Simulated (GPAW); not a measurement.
```
CELL_PARAMETERS angstrom
      0.00000     2.76112     2.76112
      2.76112     0.00000     2.76112
      2.76112     2.76112     0.00000
ATOMIC_POSITIONS crystal
  Ag 0.00905 0.00905 0.99095
  Cl 0.50000 0.50000 0.50000
```

Method: PBE, GPAW PAW datasets PBE (gpaw-data 1.0.1) (plane waves; GPAW 25.7.0).

The set-up and first iterations of a GPAW log for AgCl (I4mm, 2 atoms in the cell):

```
Input parameters:
  convergence: {bands: -2,
                forces: 0.001}
  kpts: {gamma: True,
         size: (18, 18, 18)}
  maxiter: 100
  mode: {ecut: 600.0,
         name: pw}
  nbands: -4
  occupations: {fixmagmom: False,
                name: fermi-dirac,
                width: 0.02}
  symmetry: {symmorphic: False,
             tolerance: 0.0005}
  xc: PBE

species:
  Ag:
    name: Silver
    Z: 47.0
    valence: 17
    core: 30
    charge: 0.0
    file: Ag.PBE.gz

    # Using partial waves for Ag as LCAO basis

  Cl:
    name: Chlorine
    Z: 17.0
    valence: 7
    core: 10
    charge: 0.0
    file: Cl.PBE.gz

    # Using partial waves for Cl as LCAO basis

Reference energy: -157152.775749  # eV

Spin-paired calculation

Convergence criteria:
 Maximum [total energy] change in last 3 cyles: 0.0005 eV / valence electron
 Maximum integral of absolute [dens]ity change: 0.0001 electrons / valence electron
   [... lines left out ...]
  Pulay-stress correction: 0.000000 eV/Ang^3 (de/decut=0.000000)

Occupation numbers: Fermi-Dirac:
  width: 0.0200  # eV

Eigensolver

Densities:
  Coarse grid: 24*24*24 grid
  Fine grid: 48*48*48 grid
  Total Charge: 0.000000

Density mixing:
  Method: separate
  Backend: pulay
  Linear mixing parameter: 0.05
  old densities: 5
  Damping of long wavelength oscillations: 50

Hamiltonian:
  XC and Coulomb potentials evaluated on a 48*48*48 grid
  External potential:
    NoExternalPotential

XC parameters: PBE with 2 nearest neighbor stencil

Number of atoms: 2
Number of atomic orbitals: 16
Number of bands in calculation: 16
Number of valence electrons: 24
Bands to converge: 14

Density initialized from atomic densities
  16 bands from LCAO basis set

Atomic positions and initial magnetic moments

Positions:
   0 Ag    -0.000000   -0.000000    0.049998    ( 0.0000,  0.0000,  0.0000)
   1 Cl     2.761125    2.761125    2.761125    ( 0.0000,  0.0000,  0.0000)

Unit cell:
           periodic     x           y           z      points  spacing
  1. axis:    yes    0.000000    2.761125    2.761125    24     0.1328
  2. axis:    yes    2.761125    0.000000    2.761125    24     0.1328
  3. axis:    yes    2.761125    2.761125    0.000000    24     0.1328

  Lengths:   3.904820   3.904820   3.904820
  Angles:   60.000000  60.000000  60.000000

Effective grid spacing dv^(1/3) = 0.1449
     iter     time        total  log10-change:
                         energy   eigst   dens  force
iter:   1 --:--:--    -5.632091   +0.46
iter:   2 --:--:--    -5.612634   -0.59  -1.54
iter:   3 --:--:--    -5.492477   -1.55  -1.57
iter:   4 --:--:--    -5.494467   -2.59  -1.88
iter:   5 --:--:--    -5.501215c  -2.74  -1.88
iter:   6 --:--:--    -5.490243c  -3.33  -2.51
iter:   7 --:--:--    -5.488458   -3.30  -2.65
iter:   8 --:--:--    -5.488381c  -3.99  -3.15
iter:   9 --:--:--    -5.489203c  -3.88  -3.38
iter:  10 --:--:--    -5.488382c  -4.06  -3.09
iter:  11 --:--:--    -5.488383c  -4.99  -4.43c
iter:  12 --:--:--    -5.488383c  -5.11  -4.57c
iter:  13 --:--:--    -5.488383c  -5.41  -4.49c
iter:  14 --:--:--    -5.488383c  -3.79  -4.65c
```

How does the run end?

The run converged in 53 iterations. Convergence of the loop says nothing yet on basis, mesh or lower states. It ends on: free energy E − TS (from the program's reference atoms) -5.4884 eV; top of the valence band (on the code's own zero) 4.20 eV; gap on the k-point mesh 0.89 eV; pressure 2.38 GPa; largest force (vector length) 0.065 eV/Å. The log goes on:

```
iter:  15 --:--:--    -5.488383c  -3.77  -4.67c
   [... 32 lines left out ...]
iter:  48 --:--:--    -5.488383c  -6.49  -9.03c
iter:  49 --:--:--    -5.488383c  -6.81  -9.18c
iter:  50 --:--:--    -5.488383c  -7.01  -9.15c
iter:  51 --:--:--    -5.488383c  -7.32  -9.29c
iter:  52 --:--:--    -5.488383c  -7.46c -9.30c
iter:  53 --:--:--    -5.488383c  -7.51c -9.31c -9.02c
Converged after 53 iterations.

Dipole moment: (-0.000000, -0.000000, -0.860271) |e|*Ang

Energy contributions relative to reference atoms: (reference = -157152.775749)

Kinetic:        +12.113854
Potential:      -11.488824
External:        +0.000000
XC:              -6.169656
Entropy (-ST):   -0.000000
Local:           +0.056244
SIC:             +0.000000
--------------------------
Free energy:     -5.488383
Extrapolated:    -5.488383

Showing only first 2 kpts
 Kpt  Band  Eigenvalues  Occupancy
  0    10      1.87564    2.00000
  0    11      1.97212    2.00000
  0    12      5.08985    0.00000
  0    13     14.88224    0.00000

  1    10      1.99876    2.00000
  1    11      2.29208    2.00000
  1    12      5.31246    0.00000
  1    13     14.57695    0.00000

Fermi level: 4.67273

Gap: 0.889 eV
Transition (v -> c):
  (s=0, k=479, n=11, [0.50, 0.50, 0.50]) -> (s=0, k=0, n=12, [-0.00, -0.00, -0.00])
Direct/indirect transitions are different
Direct gap: 2.997 eV
Transition at: (s=0, k=6, n=11, [0.11, 0.06, 0.06])
Energy (eV): -5.488383

Forces in eV/Ang:
  0 Ag    0.00000    0.00000   -0.06521
  1 Cl    0.00000    0.00000    0.06520

Stress tensor:
    -0.014581     0.000000     0.000000
     0.000000    -0.014581     0.000000
     0.000000     0.000000    -0.015379
Stress (GPa, Voigt): [-2.3361 -2.3361 -2.4639  0.      0.      0.    ]
```

For comparison: a first run was changed to give this one (kpts: 5 5 5 → 18 18 18), and from it to this one the free energy falls by 1.2 meV/atom, the pressure moves little (2.41 to 2.38 GPa), the largest force moves little (0.068 to 0.065 eV/Å) and the gap on the mesh goes from 1.036 to 0.889 eV.

The starting cell has typed, rounded lattice constants, without a prior relaxation at this level. Its lattice was rescaled by up to half a per cent. One atom was moved a little off its site on purpose.

The run was DFT PBE, plane waves, GPAW PAW datasets PBE (gpaw-data 1.0.1). Main settings of its input:

- mode = pw
- ecut = 600 eV
- xc = PBE
- kpts = 18 18 18
- mesh shift (steps) = 0 0 0
- occupations.name = fermi-dirac
- occupations.width = 0.02 eV
- nbands = -4
- convergence.forces = 0.001 eV/Å
- convergence.bands = -2
- symmetry.symmorphic = false
- symmetry.tolerance = 0.0005
